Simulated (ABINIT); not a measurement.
Sensitivity of a calculation on MoP (P-6m2, 2 atoms in the cell) to its settings

```yaml
crystal:
  lattice:
    - [3.23055, 0.00000, 0.00000]
    - [-1.61528, 2.79774, 0.00000]
    - [0.00000, 0.00000, 3.17814]
  atoms:
    - { symbol: Mo, position: [0.00000, 0.00000, 0.00000] }
    - { symbol: P, position: [0.33333, 0.66667, 0.50000] }
```

Base run A: PBE, norm-conserving pseudopotentials (PseudoDojo nc-sr-05 PBE standard) (ABINIT), self-consistent single point.

Its settings: pseudos = [Mo.upf, P.upf]; ecut = 40 Ha; ixc = 11; occopt = 3; tsmear = 0.00367493 Ha; ngkpt = 9 9 8; nshiftk = 1; shiftk = 0 0 0; potentials = PseudoDojo nc-sr-05 PBE standard; nband = 15; kptopt = 1; nstep = 60; tolvrs = 1e-11.

The starting cell comes from a database of computed structures (which also holds hypothetical and non-ambient phases and stackings), without a prior relaxation at this level. Its lattice was rescaled by a random factor within 2.5 % of one. Spin polarisation is off; with an odd number of electrons in the cell that forces a metal, and a magnetic state may lie lower. In the base run, with a pressure of about 3 GPa the cell is away from its equilibrium volume at this level.

ΔF is the free energy per atom less that of run A. A dash stands where there is no value to compare (another energy zero or no entropy term, no result, no spin, no clean gap, or a mesh too coarse for one). Absolute energies have different zeros for different potentials, functionals, Hubbard and dispersion terms and are not compared across them.

Run A gave: pressure (GPa) 3.07; k-points 60.

Runs:
- B: ngkpt: 9 9 8 → 7 7 6
- C: ixc: 11 → -109134 [PW91]
- D: lattice scaled by 1.015
- E: tsmear: 0.00367493 Ha → 7.35e-05 Ha
- F: ngkpt: 9 9 8 → 13 13 11
- G: tsmear: 0.00367493 Ha → 0.00110248 Ha; ngkpt: 9 9 8 → 11 11 10
- H: occopt: 3 → 6; tsmear: 0.00367493 Ha → 0.00183747 Ha
- I: diemac: default → 12
- J: npulayit: default → 2
- K: tolvrs: 1e-11 → 1e-05
- L: nnsclo: default → 2

Task: What does run D change against A?

Result: The free energy rises by 7.7 meV/atom and the pressure goes from 3.07 to -6.47 GPa.

Task: What does run G change against A?

Result: The free energy goes up by 5.6 meV/atom and the pressure goes from 3.07 to 2.93 GPa.

| run | ΔF (meV/atom) | pressure (GPa) | k-points |
|---|---|---|---|
| A | 0.00 | 3.07 | 60 |
| B | -6.4 | 2.94 | 32 |
| C | – | 4.06 | 60 |
| D | 7.7 | -6.47 | 60 |
| E | 8.2 | 2.96 | 60 |
| F | 0.08 | 3.04 | 126 |
| G | 5.6 | 2.93 | 96 |
| H | 8.2 | 2.96 | 60 |
| I | 0.00 | 3.07 | 60 |
| J | 0.00 | 3.07 | 60 |
| K | 0.00 | 3.07 | 60 |
| L | 0.00 | 3.07 | 60 |
